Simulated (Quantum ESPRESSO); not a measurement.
**Quantum ESPRESSO run on Be (P6_3/mmc, 4 atoms in the cell): self-consistent single point**

Method: PBE, PSlibrary PAW (PBE) pseudopotentials (plane waves; Quantum ESPRESSO 7.5).

Input as run:

```fortran
&control
  calculation = 'scf'
  prefix = 'pwscf'
  outdir = './out'
  pseudo_dir = './'
  tprnfor = .true.
  tstress = .true.
/
&system
  ibrav = 4
  A = 2.31972778
  C = 7.46374000
  nat = 4
  ntyp = 1
  ecutwfc = 40
  ecutrho = 240
  occupations = 'smearing'
  smearing = 'gaussian'
  degauss = 0.0099958
/
&electrons
  conv_thr = 1.0d-10
  mixing_beta = 0.7
/
ATOMIC_SPECIES
Be     9.0122  Be.pbe-n-kjpaw_psl.1.0.0.UPF
ATOMIC_POSITIONS alat
Be    0.00000000    0.00000000    0.00000000
Be    0.00000000    0.00000000    1.60875342
Be    0.00000000    0.57735027    0.80437671
Be    0.50000000    0.28867514    2.41313013
K_POINTS automatic
16 16 5  0 0 0
```

Output (repeated stretches shortened):

```
     file Be.pbe-n-kjpaw_psl.1.0.0.UPF: wavefunction(s)  2S 2P renormalized
     G-vector sticks info
     --------------------
     sticks:   dense  smooth     PW     G-vecs:    dense   smooth      PW
     Sum         313     211     73                14745     8055    1461

     bravais-lattice index     =            4
     lattice parameter (alat)  =       4.3837  a.u.
     unit-cell volume          =     234.7242 (a.u.)^3
     number of atoms/cell      =            4
     number of atomic types    =            1
     number of electrons       =         8.00
     number of Kohn-Sham states=            8
     kinetic-energy cutoff     =      40.0000  Ry
     charge density cutoff     =     240.0000  Ry
     scf convergence threshold =      1.0E-10
     mixing beta               =       0.7000
     number of iterations used =            8  plain     mixing
     Exchange-correlation= SLA  PW   PBX  PBC
                           (   1   4   3   4   0   0   0)

     crystal axes: (cart. coord. in units of alat)
               a(1) = (   1.000000   0.000000   0.000000 )
               a(2) = (  -0.500000   0.866025   0.000000 )
               a(3) = (   0.000000   0.000000   3.217507 )

     reciprocal axes: (cart. coord. in units 2 pi/alat)
               b(1) = (  1.000000  0.577350 -0.000000 )
               b(2) = (  0.000000  1.154701  0.000000 )
               b(3) = (  0.000000 -0.000000  0.310800 )

     ./Be.pbe-n-kjpaw_psl.1.0.0.UPF
     Pseudo is Projector augmented-wave + core cor, Zval =  2.0
     Shape of augmentation charge: PSQ
     Using radial grid of 1041 points,  4 beta functions with:
     Q(r) pseudized with 0 coefficients

     atomic species   valence    mass     pseudopotential
     Be                2.00     9.01220     Be( 1.00)

     24 Sym. Ops., with inversion, found (12 have fractional translation)

   Cartesian axes

     site n.     atom                  positions (alat units)
         1        Be     tau(   1) = (   0.0000000   0.0000000   0.0000000  )
         2        Be     tau(   2) = (   0.0000000   0.0000000   1.6087534  )
         3        Be     tau(   3) = (   0.0000000   0.5773503   0.8043767  )
         4        Be     tau(   4) = (   0.5000000   0.2886751   2.4131301  )

     number of k points=    90  Gaussian smearing, width (Ry)=  0.0100
                       cart. coord. in units 2pi/alat
        k(    1) = (   0.0000000   0.0000000   0.0000000), wk =   0.0015625
        k(    2) = (   0.0000000   0.0000000   0.0621599), wk =   0.0031250
        k(    3) = (   0.0000000   0.0000000   0.1243199), wk =   0.0031250
   [... 87 lines left out ...]

     Dense  grid:    14745 G-vectors     FFT dimensions: (  24,  24,  72)

     Smooth grid:     8055 G-vectors     FFT dimensions: (  18,  18,  60)

     Initial potential from superposition of free atoms

     starting charge       7.9994, renormalised to       8.0000

     Self-consistent Calculation

     iteration #  1     ecut=    40.00 Ry     beta= 0.70
     Davidson diagonalization with overlap
     ethr =  1.00E-02,  avg # of iterations =  3.3

     Threshold (ethr) on eigenvalues was too large:
     Diagonalizing with lowered threshold

     Davidson diagonalization with overlap
     c_bands:  1 eigenvalues not converged
     ethr =  2.51E-05,  avg # of iterations =  9.5

     total energy              =     -27.25860919 Ry
     estimated scf accuracy    <       0.00233421 Ry

     iteration #  2     ecut=    40.00 Ry     beta= 0.70
     Davidson diagonalization with overlap
     ethr =  2.92E-05,  avg # of iterations =  1.1

     total energy              =     -27.25879778 Ry
     estimated scf accuracy    <       0.00018597 Ry

     iteration #  3     ecut=    40.00 Ry     beta= 0.70
     Davidson diagonalization with overlap
     c_bands:  1 eigenvalues not converged
     c_bands:  1 eigenvalues not converged
     c_bands:  1 eigenvalues not converged
     c_bands:  1 eigenvalues not converged
     c_bands:  1 eigenvalues not converged
     ethr =  2.32E-06,  avg # of iterations =  8.3

     total energy              =     -27.25884196 Ry
     estimated scf accuracy    <       0.00000052 Ry

   [... 5 blocks of this kind left out ...]

     iteration #  9     ecut=    40.00 Ry     beta= 0.70
     Davidson diagonalization with overlap
     ethr =  1.10E-11,  avg # of iterations =  1.1

     total energy              =     -27.25885239 Ry
     estimated scf accuracy    <          1.6E-10 Ry

     iteration # 10     ecut=    40.00 Ry     beta= 0.70
     Davidson diagonalization with overlap
     ethr =  1.99E-12,  avg # of iterations =  3.2

     End of self-consistent calculation

          k = 0.0000 0.0000 0.0000 (  1019 PWs)   bands (ev):

    -3.5962  -1.5822  -1.5591   2.9383   7.7001  16.5950  16.5954  22.5244

          k = 0.0000 0.0000 0.0622 (  1018 PWs)   bands (ev):

    -3.5150  -2.2975  -0.6918   2.4433   8.3772  14.1831  19.0982  22.5798

   [... 88 blocks of this kind left out ...]

     the Fermi energy is     7.3453 ev

!    total energy              =     -27.25885239 Ry
     estimated scf accuracy    <          2.6E-11 Ry
     smearing contrib. (-TS)   =      -0.00014412 Ry
     internal energy E=F+TS    =     -27.25870827 Ry

     The total energy is F=E-TS. E is the sum of the following terms:
     one-electron contribution =       7.81279721 Ry
     hartree contribution      =       0.00570269 Ry
     xc contribution           =      -6.43354706 Ry
     ewald contribution        =     -11.89151027 Ry
     one-center paw contrib.   =     -16.75215084 Ry

     convergence has been achieved in  10 iterations

     Forces acting on atoms (cartesian axes, Ry/au):

     atom    1 type  1   force =     0.00000000    0.00000000    0.00000000
   [... zero for the other atoms too ...]

     Total force =     0.000000     Total SCF correction =     0.000000

          total   stress  (Ry/bohr**3)                   (kbar)     P=     -104.60
  -0.00060954   0.00000000   0.00000000          -89.67        0.00        0.00
   0.00000000  -0.00060954   0.00000000            0.00      -89.67        0.00
  -0.00000000  -0.00000000  -0.00091416           -0.00       -0.00     -134.48

   JOB DONE.
```

The run converged in 10 iterations.

The starting cell was generated: these elements placed on a structure prototype, without a prior relaxation; it need not be a known phase or ordering of this composition. Its lattice was rescaled by a random factor within 2.5 % of one. With a pressure of about -10 GPa the cell is away from its equilibrium volume at this level.
